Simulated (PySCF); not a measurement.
Gas-phase reaction: 3 SiF(OH)3 ⇌ SiF3 + OH + H2O + Si2O(OH)6

Computed with PySCF and rigid-rotor harmonic-oscillator thermochemistry at 1 bar. † marks an energy on the PBE0/def2-TZVP geometry and frequencies; other levels use their own. CCSD(T) freezes the core. 6-31G* has spherical d functions here. Open shells (unrestricted): SiF3 (multiplicity 2), OH (multiplicity 2, electronic degeneracy 4); the rest are closed-shell singlets. Spin-orbit splitting is ignored; it lowers the true energy and changes the entropy of OH. B3LYP is the form with VWN-RPA correlation. No R ln 2 is added for the mirror-image form of SiF(OH)3, Si2O(OH)6. SiF(OH)3, Si2O(OH)6: computed as isolated molecules; such fragments, hydroxides, amides, oligomers or adducts are transient or little studied in the gas. CCSD(T) isn't extrapolated to the basis-set limit. The harmonic model lacks anharmonicity and excited electronic states, which grow with temperature; levels with a mode under 35 cm⁻¹ are left out. Internal rotation in SiF(OH)3, Si2O(OH)6 is treated as a harmonic vibration of one conformer, which makes the entropy rough. Warning, point group unlike the PBE0 one: SiF(OH)3 (B3LYP/6-31G*).

ΔH° and ΔS° at 298 K: B3LYP/6-31G* 535 kJ, 66 J/K; B3LYP/def2-TZVP† 548 kJ, 125 J/K; BLYP/def2-TZVP† 538 kJ, 125 J/K; CCSD(T)/def2-SVP† 526 kJ, 125 J/K.

**Question.** With the heat capacities included, give log10 K (1 bar) at 500, 600, 1200, 1400, 2000 K from B3LYP/6-31G*, B3LYP/def2-TZVP†, BLYP/def2-TZVP†, CCSD(T)/def2-SVP†.

**Answer.** 
```csv
T (K),B3LYP/6-31G*,B3LYP/def2-TZVP†,BLYP/def2-TZVP†,CCSD(T)/def2-SVP†
500,-52.5,-50.8,-49.7,-48.5
600,-43.2,-41.2,-40.3,-39.3
1200,-20.1,-17.5,-17.1,-16.6
1400,-16.8,-14.2,-13.8,-13.4
2000,-11.0,-8.2,-7.9,-7.6
```
